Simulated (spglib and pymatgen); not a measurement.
Cs₂Se₅ in P2₁2₁2₁

```cif
data_Cs8Se20
_chemical_formula_sum 'Cs8 Se20'
_space_group_name_H-M_alt 'P212121'
_space_group_IT_number 19
_space_group_name_Hall 'P 2ac 2ab'
_cell_length_a 7.20806
_cell_length_b 7.54942
_cell_length_c 19.05949
_cell_angle_alpha 90.000
_cell_angle_beta 90.000
_cell_angle_gamma 90.000
loop_
_atom_site_label
_atom_site_type_symbol
_atom_site_symmetry_multiplicity
_atom_site_Wyckoff_symbol
_atom_site_fract_x
_atom_site_fract_y
_atom_site_fract_z
_atom_site_occupancy
Cs1 Cs 4 a 0.11936 0.08201 0.48693 1
Cs2 Cs 4 a 0.58047 0.24997 0.16101 1
Se1 Se 4 a 0.90029 0.07759 0.02080 1
Se2 Se 4 a 0.06767 0.12419 0.12375 1
Se3 Se 4 a 0.04427 0.87230 0.19776 1
Se4 Se 4 a 0.24942 0.65361 0.15080 1
Se5 Se 4 a 0.44449 0.25384 0.34206 1
```

Problem. Do the factor-group analysis of the Γ-point phonons.

Solution. Point group 222, 28 atoms in the primitive cell, 84 modes. Γ = 21A + 21B1 + 21B2 + 21B3. Acoustic: B1 + B2 + B3. IR active: 20B1 + 20B2 + 20B3. Raman active: 21A + 20B1 + 20B2 + 20B3. Silent: none. (Labels as in phonopy's character tables, standard setting.)

Structure: Materials Project mp-541055, relaxed with DFT. Analysis: spglib and pymatgen, 0.01 Å.
